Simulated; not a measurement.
Unnamed-code run on BaF2 (P2_1/c, 12 atoms in the cell): self-consistent single point

Level of theory: LDA (PW92), default PAW files made with PBE (plane waves; the unnamed code).

Input:

Input for the unnamed code:
```yaml
# BaF2
crystal:
  lattice:
    - [6.300438, 0.000000, 0.000000]
    - [0.000000, 6.375179, 0.000000]
    - [-1.043305, 0.000000, 6.420262]
  atoms:
    - { symbol: Ba, position: [0.275400, 0.039500, 0.208300] }
    - { symbol: Ba, position: [0.724600, 0.539500, 0.291700] }
    - { symbol: Ba, position: [0.724600, 0.960500, 0.791700] }
    - { symbol: Ba, position: [0.275400, 0.460500, 0.708300] }
    - { symbol: F, position: [0.070000, 0.331700, 0.344700] }
    - { symbol: F, position: [0.930000, 0.831700, 0.155300] }
    - { symbol: F, position: [0.930000, 0.668300, 0.655300] }
    - { symbol: F, position: [0.070000, 0.168300, 0.844700] }
    - { symbol: F, position: [0.449600, 0.756900, 0.479200] }
    - { symbol: F, position: [0.550400, 0.256900, 0.020800] }
    - { symbol: F, position: [0.550400, 0.243100, 0.520800] }
    - { symbol: F, position: [0.449600, 0.743100, 0.979200] }
basis:
  ecutwfc: 420.0 eV
kpoints:
  mp_grid:
    grid: [4, 3, 3]
    shift: [0.5, 0.5, 0.5]
hamiltonian:
  xc: lda
  pseudopotentials:
    kind: paw
scf:
  occupations:
    method: gaussian
    width: 0.272 eV
output:
  forces: true
  eigenvalues: true
  stress: true
```

Output, abridged:

```
WARN dft: RAYON_NUM_THREADS=1 ignored (pool sized by the plan → 1); use --threads N
Pseudopotentials: kind: paw
Pseudopotential: Ba, paw, valence charge 10
Pseudopotential: F, paw, valence charge 7
Crystal: 12 atoms, lattice volume = 257.879 Å³
Basis set: ecut = 420 eV, 5043 PW (Γ)
Bands: 60, of which v1, the nominal top of the filled ones, is band 48 counted from 1 (47 counted from 0)
Symmetry: 4 space group operations
Space group: P21/c (ITA 14), of the structure as read, at distance tolerance 6.4e-5 Å
k-points: 12 of 36
PAW frozen core: Ba, regenerated for the run's functional, and the local potential with it
PAW frozen core: F, regenerated for the run's functional, and the local potential with it
Initial density: superposition of atomic densities (neutral atoms: chi_scale 0, normalization atom), corrected by the library's trained network
Initial wavefunctions: pseudopotential atomic-orbital guess
Eigensolver: davidson
Functional: x = slater, c = lda
SCF iter   1: F=—  HF=-29492.144907 eV  |F-HF|=—  |Δ(HF+E_count)|=         —  Δρ=1.42e-2  dr2=3.90e-1  ethr=1.77e-3  ⟨swp⟩=8.3  Hψ=3564  notcnv=0
all-band conjugate gradients solve this SCF's bands
preconditioner: auto → Resta (q_TF=auto, 2.314 Å⁻¹)
SCF iter   2: F=—  HF=-29492.043527 eV  |F-HF|=—  |Δ(HF+E_count)|=   1.01e-1  Δρ=5.01e-3  dr2=2.25e-2  ethr=4.07e-4  ⟨swp⟩=2.0  Hψ=1360  notcnv=0  defer=4
SCF iter   3: F=—  HF=-29492.037136 eV  |F-HF|=—  |Δ(HF+E_count)|=   6.39e-3  Δρ=1.43e-3  dr2=3.17e-3  ethr=2.34e-5  ⟨swp⟩=2.0  Hψ=1155  notcnv=0  defer=4
SCF iter   4: F=—  HF=-29492.036466 eV  |F-HF|=—  |Δ(HF+E_count)|=   6.71e-4  Δρ=2.69e-4  dr2=1.24e-4  ethr=3.30e-6  ⟨swp⟩=2.6  Hψ=1129  notcnv=0  defer=4
SCF iter   5: F=—  HF=-29492.036472 eV  |F-HF|=—  |Δ(HF+E_count)|=   5.75e-6  Δρ=1.58e-4  dr2=4.47e-5  ethr=1.29e-7  ⟨swp⟩=2.0  Hψ=1155  notcnv=0  defer=4
SCF iter   6: F=—  HF=-29492.036373 eV  |F-HF|=—  |Δ(HF+E_count)|=   9.91e-5  Δρ=3.77e-5  dr2=3.04e-6  ethr=4.66e-8  ⟨swp⟩=2.0  Hψ=1107  notcnv=0  defer=4
SCF iter   7: F=—  HF=-29492.036374 eV  |F-HF|=—  |Δ(HF+E_count)|=   1.04e-6  Δρ=8.03e-6  dr2=1.80e-7  ethr=3.17e-9  ⟨swp⟩=2.0  Hψ=1150  notcnv=0  defer=4
SCF iter   8: F=-29492.036374 eV  HF=-29492.036374 eV  |F-HF|=6.65e-9  |Δ(HF+E_count)|=   9.85e-8  Δρ=1.37e-6  dr2=7.73e-9  ethr=1.04e-10  ⟨swp⟩=11.9  Hψ=3726  notcnv=0
SCF 1 converged in 8 iterations: F = -29492.036374 eV  dr2 = 7.73e-9
SCF converged after 8 iterations
Free energy (F): -29492.036374 eV
Harris-Foulkes:  -29492.036374 eV  (|F-HF|=6.65e-9)
Internal energy: -29492.036374 eV  (E = F + TS)
E sigma→0 (E₀):  -29492.036374 eV
Fermi energy:    5.208181 eV
--- Per-component energies (eV) ---
  E_band       = -519.979599
  E_kinetic    = 2319.541573
  E_local      = -6643.362456  (includes V_loc(G=0)·N_el)
  E_nonlocal   = 845.199957
  E_hartree    = 2502.763502
  E_xc         = -1296.708411
  E_vxc        = -1357.777009  (∫ρ·V_xc dr)
  E_paw        = -21729.425179  (= ΣΔE_a)
  E_vpaw       = -689.123731  (= ΣTr[D̂ρ^β])
  E_aug_tail   = 0.016136  (compensation charges beyond the density's cutoff)
  E_ewald      = -5492.097572
  E_core_change = 2.036076  (= ΣΔE_core)
  E_smearing   = -0.000000  (= −TS)
  E_closure    = 0.000000  (closes the sum)
  Σ components = -29492.036374   (vs F -29492.036374, Δ=0.00e0)
--- Forces (eV/Å), atoms counted from 1 ---
  atom   1  Ba     0.14553279    -0.15654933    -0.04276188
  atom   2  Ba    -0.14553279    -0.15654933     0.04276188
  atom   3  Ba    -0.14553279     0.15654933     0.04276188
  atom   4  Ba     0.14553279     0.15654933    -0.04276188
  atom   5  F      0.08630368     0.09372490     0.22428642
  atom   6  F     -0.08630368     0.09372490    -0.22428642
  atom   7  F     -0.08630368    -0.09372490    -0.22428642
  atom   8  F      0.08630368    -0.09372490     0.22428642
  atom   9  F      0.19962271    -0.04358813     0.12621898
  atom  10  F     -0.19962271    -0.04358813    -0.12621898
  atom  11  F     -0.19962271     0.04358813    -0.12621898
  atom  12  F      0.19962271     0.04358813     0.12621898
  max |Σ_I F_I| component: 1.39e-16 eV/Å
--- Stress (GPa, compression-positive) ---
       -2.674521      -0.000000      -0.140005
       -0.000000      -3.092920      -0.000000
       -0.140005      -0.000000      -3.479018
  P = ⅓ Tr σ = -3.0822 GPa (-30.822 kbar)
  The stress holds the Pulay correction. Without it, at fixed plane waves, as pw.x and ABINIT print it: P = -3.6097 GPa
--- Band table (eV; the first three rows and the last of 12) ---
  k-point 0: bands = ["-21.0200", "-20.8349", "-20.8059", "-20.7798", "-16.9723", "-16.9584", "-16.9506", "-16.8712", "-16.8052", "-16.7832", "-16.7420", "-16.6094", "-6.4020", "-6.3547", "-6.2400", "-6.1957", "-6.1613", "-6.0934", "-6.0099", [...]
  k-point 1: bands = ["-20.9423", "-20.9192", "-20.8042", "-20.7793", "-16.9496", "-16.9349", "-16.9202", "-16.9049", "-16.8028", "-16.7907", "-16.7008", "-16.6869", "-6.3695", "-6.2923", "-6.2400", "-6.1844", "-6.1256", "-6.0893", "-5.9989", [...]
  k-point 2: bands = ["-21.0318", "-20.8318", "-20.7982", "-20.7767", "-16.9848", "-16.9721", "-16.9637", "-16.8623", "-16.7988", "-16.7794", "-16.7375", "-16.5956", "-6.3919", "-6.3595", "-6.3018", "-6.1937", "-6.1007", "-6.0747", "-6.0314", [...]
  k-point 11: bands = ["-20.9126", "-20.9126", "-20.8100", "-20.8100", "-16.9624", "-16.9624", "-16.9205", "-16.9205", "-16.7484", "-16.7484", "-16.7152", "-16.7152", "-6.3163", "-6.3163", "-6.1719", "-6.1719", "-6.0714", "-6.0714", "-6.0050", [...]
```

The run converged in 8 iterations.

The starting cell was generated: these elements placed on a structure prototype, without a prior relaxation; it need not be a known phase or ordering of this composition. Its lattice was rescaled by a random factor within 2.5 % of one. With a pressure of about -3 GPa the cell is away from its equilibrium volume at this level. The unnamed code's pressure includes its estimate of the finite-basis (Pulay) stress. Without the estimate this run gives -3.61 GPa. The shifted mesh does not hold Γ, so a gap read on it misses any band edge there.
